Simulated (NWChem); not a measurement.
```json
[
 {"": "A", "SMILES": "FB(CC)C", "formula": "C3H8BF", "geometry optimised at": "PBE-D3(BJ)/def2-SVP"},
 {"": "B", "SMILES": "O(C)CCO", "formula": "C3H8O2", "geometry optimised at": "PBE0/def2-SVP"},
 {"": "C", "SMILES": "[SH][Sr][Cl]", "formula": "SrHSCl", "geometry optimised at": "PBE-D3(BJ)/def2-SVP"},
 {"": "D", "SMILES": "[F][InH][F]", "formula": "InHF2", "geometry optimised at": "PBE0/def2-SVP"}
]
```

Problem. Rank by vertical ionisation energy (ΔSCF), lowest first, as NWChem gives it at Hartree-Fock/def2-SVP; def2 core potentials past Kr. Flexible species stand in one conformer each, which need not be the lowest.

Solution. C (7.55 eV), B (9.10 eV), A (10.55 eV), D (12.52 eV)
